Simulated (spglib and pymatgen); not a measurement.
**Ni$_{5}$Ge$_{3}$ structure problem**

```
Ni5Ge3
1.0
    5.44409    -3.36078     0.00000
    5.44409     3.36078     0.00000
   -3.33261     0.00000     5.42284
Ni Ge
10 6
Cartesian
  2.64021  -2.16165   3.26824
  4.91536  -2.16165   2.15460
  3.27296   1.08157   4.88365
  4.28261   1.08157   0.53919
  1.85648   1.12868   1.28532
  5.69910   1.12868   4.13752
  8.45349   0.00471   0.94325
 -0.89791   0.00471   4.47959
  0.72605  -1.12216   1.85461
  6.82953  -1.12216   3.56823
  5.44409  -3.20981   0.00000
  6.07340  -0.10754   1.59833
  1.48218  -0.10754   3.82451
  3.77779   2.02144   2.71142
  3.09322  -0.99197   1.08413
  4.46236  -0.99197   4.33871
```

Question: Compute the reciprocal basis b1, b2, b3 (a_i·b_j = 2π δ_ij).

Answer: rows in 1/Å:
```
 0.5771  -0.9348   0.3546
 0.5771   0.9348   0.3546
 0.0000   0.0000   1.1587
```

Zone volume 1.250 Å⁻³.

Question: How many irreducible k-points remain of a Γ-centred 6×6×6 mesh, with time reversal?

Answer: 68 of 216.

The structure is the DFT-relaxed one (GGA, GGA+U or r2SCAN) of Materials Project entry mp-1106111. By spglib and pymatgen, symprec 0.01 Å.
